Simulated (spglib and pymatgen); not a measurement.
Space group C2/m (No. 12); a = 21.727 Å, b = 3.734 Å, c = 15.365 Å, α = γ = 90.00°, β = 123.15°

```tsv
atom	site	symmetry	x	y	z
Gd	4i	m	0.1725	0.0000	0.3801
Gd	4i	m	0.1669	0.0000	0.6093
Gd	4i	m	0.4927	0.0000	0.1041
Gd	4i	m	0.1645	0.0000	0.1396
Gd	4i	m	0.4940	0.0000	0.3863
C	4i	m	0.0371	0.0000	0.5300
C	4i	m	0.1968	0.5000	0.2768
C	4i	m	0.0372	0.0000	0.0274
C	4i	m	0.1243	0.5000	0.2272
C	4i	m	0.3756	0.0000	0.5394
C	4i	m	0.3029	0.0000	0.4821
Cl	4i	m	0.3279	0.0000	0.2466
Cl	4i	m	0.1690	0.5000	0.0091
Cl	4i	m	0.0300	0.0000	0.7728
```

**Question.** List the strongest reflections for Mo Kα radiation (λ = 0.71073 Å).

**Answer.** Simulated powder pattern, Mo Kα, λ = 0.71073 Å (kinematic, ideal powder, no thermal factors, no anomalous dispersion; the 30 strongest lines at most, above 1 %, up to 2θ = 45°):

```json
[
 {"2θ (°)": "3.17", "d (Å)": "12.864", "I/Imax (%)": "24", "hkl": "(001)"},
 {"2θ (°)": "3.82", "d (Å)": "10.670", "I/Imax (%)": "31", "hkl": "(-2 0 1)"},
 {"2θ (°)": "5.40", "d (Å)": "7.546", "I/Imax (%)": "21", "hkl": "(-2 0 2)"},
 {"2θ (°)": "11.93", "d (Å)": "3.421", "I/Imax (%)": "8.4", "hkl": "(111)"},
 {"2θ (°)": "12.46", "d (Å)": "3.274", "I/Imax (%)": "32", "hkl": "(-6 0 4)"},
 {"2θ (°)": "12.69", "d (Å)": "3.216", "I/Imax (%)": "31", "hkl": "(004)"},
 {"2θ (°)": "12.83", "d (Å)": "3.179", "I/Imax (%)": "71", "hkl": "(310)"},
 {"2θ (°)": "13.46", "d (Å)": "3.032", "I/Imax (%)": "63", "hkl": "(600)"},
 {"2θ (°)": "15.26", "d (Å)": "2.677", "I/Imax (%)": "100", "hkl": "(-3 1 4)"},
 {"2θ (°)": "17.42", "d (Å)": "2.347", "I/Imax (%)": "6.7", "hkl": "(-5 1 5)"},
 {"2θ (°)": "20.26", "d (Å)": "2.021", "I/Imax (%)": "38", "hkl": "(-9 1 4)"},
 {"2θ (°)": "20.54", "d (Å)": "1.993", "I/Imax (%)": "37", "hkl": "(314)"},
 {"2θ (°)": "21.33", "d (Å)": "1.920", "I/Imax (%)": "14", "hkl": "(-6 0 8)+(-10 0 7)"},
 {"2θ (°)": "21.95", "d (Å)": "1.867", "I/Imax (%)": "20", "hkl": "(020)"},
 {"2θ (°)": "22.73", "d (Å)": "1.803", "I/Imax (%)": "9.3", "hkl": "(-12 0 4)"},
 {"2θ (°)": "23.07", "d (Å)": "1.777", "I/Imax (%)": "21", "hkl": "(910)"},
 {"2θ (°)": "23.11", "d (Å)": "1.774", "I/Imax (%)": "9.1", "hkl": "(604)"},
 {"2θ (°)": "24.85", "d (Å)": "1.651", "I/Imax (%)": "6.9", "hkl": "(-9 1 8)"},
 {"2θ (°)": "25.08", "d (Å)": "1.637", "I/Imax (%)": "7.0", "hkl": "(-12 0 8)"},
 {"2θ (°)": "25.09", "d (Å)": "1.636", "I/Imax (%)": "8.7", "hkl": "(-3 1 8)+(-6 2 1)"},
 {"2θ (°)": "25.31", "d (Å)": "1.622", "I/Imax (%)": "11", "hkl": "(-6 2 4)"},
 {"2θ (°)": "25.43", "d (Å)": "1.615", "I/Imax (%)": "11", "hkl": "(024)"},
 {"2θ (°)": "25.54", "d (Å)": "1.608", "I/Imax (%)": "6.8", "hkl": "(008)"},
 {"2θ (°)": "25.83", "d (Å)": "1.590", "I/Imax (%)": "21", "hkl": "(620)"},
 {"2θ (°)": "30.79", "d (Å)": "1.339", "I/Imax (%)": "9.1", "hkl": "(-6 2 8)+(-10 2 7)"},
 {"2θ (°)": "31.07", "d (Å)": "1.327", "I/Imax (%)": "7.6", "hkl": "(-15 1 4)+(-8 2 8)"},
 {"2θ (°)": "31.45", "d (Å)": "1.311", "I/Imax (%)": "7.5", "hkl": "(914)"},
 {"2θ (°)": "31.80", "d (Å)": "1.297", "I/Imax (%)": "6.7", "hkl": "(-12 2 4)"},
 {"2θ (°)": "32.08", "d (Å)": "1.286", "I/Imax (%)": "6.8", "hkl": "(624)"},
 {"2θ (°)": "34.93", "d (Å)": "1.184", "I/Imax (%)": "8.7", "hkl": "(-3 3 4)"}
]
```

Structure: Materials Project mp-866789, relaxed with DFT. Analysis: spglib and pymatgen, 0.01 Å.
